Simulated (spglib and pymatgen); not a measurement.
Space group P-62m (No. 189); a = 7.628 Å, b = 7.628 Å, c = 4.000 Å, α = 90.00°, β = 90.00°, γ = 120.00°

```json
[
 {"atom": "Sm", "site": "3g", "symmetry": "m2m", "x": "0.4049", "y": "0.4049", "z": "0.5000"},
 {"atom": "Cd", "site": "3f", "symmetry": "m2m", "x": "0.0000", "y": "0.2540", "z": "0.0000"},
 {"atom": "Pd", "site": "2c", "symmetry": "-6..", "x": "0.3333", "y": "0.6667", "z": "0.0000"},
 {"atom": "Pd", "site": "1b", "symmetry": "-62m", "x": "0.0000", "y": "0.0000", "z": "0.5000"}
]
```

Question: Do the factor-group analysis of the Γ-point phonons.

Answer: Point group -6m2, 9 atoms in the primitive cell, 27 modes. Γ = 2A1' + 2A2' + 7E' + A1'' + 4A2'' + 2E''. Acoustic: E' + A2''. IR active: 6E' + 3A2''. Raman active: 2A1' + 6E' + 2E''. Silent: 2A2' + A1''. (Labels as in phonopy's character tables, standard setting.)

Question: Can this crystal be polar, piezoelectric or chiral, and how many independent tensor components has it?

Answer: 
```
Item                                                                                    Value
------------------------  -------------------------------------------------------------------
Point group                                                                              -6m2
Centre of inversion                                                                        no
Chiral (Sohncke) group                                                                     no
Spontaneous polarisation                                                            forbidden
Dielectric tensor                                       2 independent; non-zero ε11, ε22, ε33
Piezoelectric tensor                                    1 independent; non-zero d11, d12, d26
Elastic tensor            5 independent; non-zero C11, C12, C13, C22, C23, C33, C44, C55, C66
```

(Cartesian frame: a along x, b in the xy plane; Voigt indices.)

The structure is the DFT-relaxed one (GGA, GGA+U or r2SCAN) of Materials Project entry mp-1079744. (spglib and pymatgen; tolerance 0.01 Å.)
